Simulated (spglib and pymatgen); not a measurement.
## SbRhO4 structure problem

Space group I4₁md (No. 109); a = b = 6.550 Å, c = 6.250 Å, α = β = γ = 90.00°

```json
[
 {"atom": "Sb", "site": "4a", "symmetry": "2mm.", "x": "0.0000", "y": "0.0000", "z": "0.0033"},
 {"atom": "Rh", "site": "4a", "symmetry": "2mm.", "x": "0.0000", "y": "0.0000", "z": "0.4960"},
 {"atom": "O", "site": "8b", "symmetry": ".m.", "x": "0.0000", "y": "0.3080", "z": "0.0054"},
 {"atom": "O", "site": "8b", "symmetry": ".m.", "x": "0.1925", "y": "0.0000", "z": "0.2450"}
]
```

Task: Compute the powder pattern for neutron radiation (λ = 1.5401 Å).

Result: Simulated powder pattern, neutron, λ = 1.5401 Å (kinematic, ideal powder, no thermal factors, coherent scattering alone; the 30 strongest lines at most, above 1 %, up to 2θ = 90°):

```csv
2θ (°),d (Å),I/Imax (%),hkl
27.20,3.275,48,(200)
34.59,2.591,3.1,(112)
38.85,2.316,4.2,(220)
39.83,2.261,95,(202)
43.65,2.071,41,(310)
52.98,1.726,88,(312)
56.11,1.637,39,(400)
59.05,1.563,35,(004)
63.44,1.465,1.8,(420)
64.14,1.450,11,(402)
66.19,1.410,21,(204)
67.61,1.384,100,(332)
71.00,1.326,19,(422)
72.95,1.295,3.0,(224)
73.67,1.284,4.5,(510)
76.24,1.247,34,(314)
80.81,1.188,2.4,(512)
83.38,1.158,7.7,(440)
85.87,1.130,44,(404)
86.56,1.123,34,(530)
89.73,1.092,31,(600)
```

Coordinates from mp-754757 of the Materials Project (computed, not measured). Analysis: spglib and pymatgen, 0.01 Å.
